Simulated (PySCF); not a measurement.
Gas-phase reaction: 3 SiHF2 + Si2H5 → 4 SiH2F + SiF2

Energies from PySCF, thermal terms from the rigid-rotor harmonic-oscillator model, ideal gas at 1 bar. † marks an energy on the PBE0/def2-TZVP geometry and frequencies; other levels use their own. 6-31G* has spherical d functions here. Open shells (unrestricted): SiHF2 (multiplicity 2), Si2H5 (multiplicity 2), SiH2F (multiplicity 2); the rest are closed-shell singlets. SiHF2, Si2H5, SiH2F: computed as isolated molecules; such fragments, hydroxides, amides, oligomers or adducts are transient or little studied in the gas.

BLYP/def2-TZVP† gives ΔH°(298 K) = 146 kJ.

### Question
What do HF/6-31G*, PBE/def2-SVP, r2SCAN/def2-TZVP† give?

### Answer
HF/6-31G*: 166 kJ; PBE/def2-SVP: 184 kJ; r2SCAN/def2-TZVP†: 205 kJ. For scale, ΔH°(298 K) is 146 kJ at this level, 166 kJ at ωB97M-V/def2-TZVP†, and runs from 91 to 215 kJ over the 20 levels computed.
